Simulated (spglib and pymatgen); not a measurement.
## Tb3Pm in P6₃/mmc

Space group P6₃/mmc (No. 194); a = b = 7.3084 Å, c = 5.8463 Å, α = β = 90.00°, γ = 120.00°

```tsv
atom	site	symmetry	x	y	z
Tb	6h	mm2	0.1652	0.3303	0.2500
Pm	2d	-6m2	0.6667	0.3333	0.2500
```

### Question
Describe the stacking of atomic layers parallel to (101) and the surface mesh of an ideal cut.

### Answer
Surface mesh 7.308 Å × 9.359 Å, angle 113.0°, area 62.97 Å². The stacking repeats (up to a lateral shift) every 4.295 Å. Layers (atoms within 0.1 Å grouped), per mesh:

```csv
layer,height (Å),atoms,gap to next (Å)
1,0.01,Pm Tb,0.70
2,0.71,Tb Pm,1.43
3,2.14,Tb2,0.73
4,2.87,Tb2,1.43
```

Coordinates from mp-1187308 of the Materials Project (computed, not measured). (spglib and pymatgen; tolerance 0.01 Å.)
